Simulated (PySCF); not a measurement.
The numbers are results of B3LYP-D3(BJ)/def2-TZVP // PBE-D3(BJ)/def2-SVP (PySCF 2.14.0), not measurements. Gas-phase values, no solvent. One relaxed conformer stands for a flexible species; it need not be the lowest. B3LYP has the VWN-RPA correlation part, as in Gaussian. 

Reference species: [Sc(Br)3] (neutral, multiplicity 1).

| Property | Result |
|---|---|
| charge on the central atom (meta-Löwdin) | 1.23 e |
| charge on the central atom (Mulliken) | 1.06 e |

Changed species: [Sc(N(CH3)2)3] (0 of 3 N(CH3)2 replaced by Br; the reference has 3 of 3 N(CH3)2 replaced by Br).

Task: Predict the effect on the charge on the central atom (meta-Löwdin) and charge on the central atom (Mulliken).

Result: the charge on the central atom (meta-Löwdin) falls by 0.09 e, to 1.14 e; the charge on the central atom (Mulliken) goes up by 0.04 e, to 1.10 e.
